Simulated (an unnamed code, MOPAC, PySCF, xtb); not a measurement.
Isomers of C5H5Cl: 1 is C#C/C=C(/C)Cl, 2 is C#C/C(=C\C)Cl; one conformer of each (the lowest of an xTB search), B3LYP-D3(BJ)/def2-TZVP minima.
Isomer 1 (charge 0, multiplicity 1, Z-matrix in Å and degrees):
```
C
C 1 1.3385
H 2 1.0851 1 116.88
C 2 1.4118 3 116.92 1 -180.00
C 4 1.2028 3 151.15 2 180.00
H 5 1.0620 3 162.26 2 179.99
C 1 1.4898 2 124.92 3 0.00
H 7 1.0897 1 110.40 2 0.00
H 7 1.0922 8 108.93 1 -121.67
H 7 1.0922 8 108.93 9 -116.67
Cl 1 1.7404 2 120.60 3 180.00
```
Isomer 2 (charge 0, multiplicity 1, Z-matrix in Å and degrees):
```
C
C 1 1.3350
H 2 1.0833 1 117.69
C 1 1.4142 2 125.64 3 180.00
C 4 1.2021 2 154.42 3 180.00
H 5 1.0622 2 162.88 3 -179.99
C 2 1.4909 3 117.64 1 180.00
H 7 1.0884 2 111.88 3 179.95
H 7 1.0938 8 108.60 2 122.13
H 7 1.0938 8 108.59 9 115.74
Cl 1 1.7605 2 119.98 3 0.00
```

No zero-point or thermal terms.

The state that AM1 reach isn't checked.

The values were computed with the unnamed code; MOPAC for AM1 (differences of heats of formation); PySCF for the dispersion terms; xtb for the GFN methods. Each number belongs to the level named beside it.

**Question.** One of these levels gives 3.13 kcal/mol for the electronic energy of isomer 2 less that of isomer 1. Which one is it?
A. AM1
B. r2SCAN-D4/def2-TZVPP
C. HF/cc-pV(D+d)Z
D. GFN1-xTB

**Answer.** C, HF/cc-pV(D+d)Z. The others give 1.72 (AM1), 1.09 (GFN1-xTB), 3.76 (r2SCAN-D4/def2-TZVPP)
